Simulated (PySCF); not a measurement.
BeF, SMILES [F][Be+], charge +1. The structure is a stationary point at PBE0-D3(BJ)/def2-TZVPD. The spin state was assumed, not searched.

Give the equilibrium geometry at PBE0-D3(BJ)/def2-TZVPD (PySCF confirms it by a frequency run) as bond lengths and angles, and its point group. (Estimate from the structure and the level; the computed values follow.)

point group C∞v.
Atoms: Be1 F2. Bonds (Å): Be1–F2 1.318.
Charge +1, spin multiplicity 1.
